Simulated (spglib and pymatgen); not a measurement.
Space group P-6m2 (No. 187); a = 4.1101 Å, b = 4.1101 Å, c = 4.0674 Å, α = 90.00°, β = 90.00°, γ = 120.00°

```json
[
 {"atom": "Tb", "site": "1f", "symmetry": "-6m2", "x": "0.6667", "y": "0.3333", "z": "0.5000"},
 {"atom": "Te", "site": "1c", "symmetry": "-6m2", "x": "0.3333", "y": "0.6667", "z": "0.0000"}
]
```

All Tb atoms are moved by 0.15 Å along [010], the rest is kept.

Which space group has the crystal after this change?

Monoclinic, point group m (order 2, from 12), Pearson symbol mP2. Sites in one of the equivalent settings:

Space group Pm (No. 6); a = c = 4.1101 Å, b = 4.0674 Å, α = γ = 90.00°, β = 120.00°

```json
[
 {"atom": "Tb", "site": "1b", "symmetry": "m", "x": "0.6667", "y": "0.5000", "z": "0.3698"},
 {"atom": "Te", "site": "1a", "symmetry": "m", "x": "0.3333", "y": "0.0000", "z": "0.6667"}
]
```

Coordinates from mp-867290 of the Materials Project (computed, not measured). (spglib and pymatgen; tolerance 0.01 Å.)
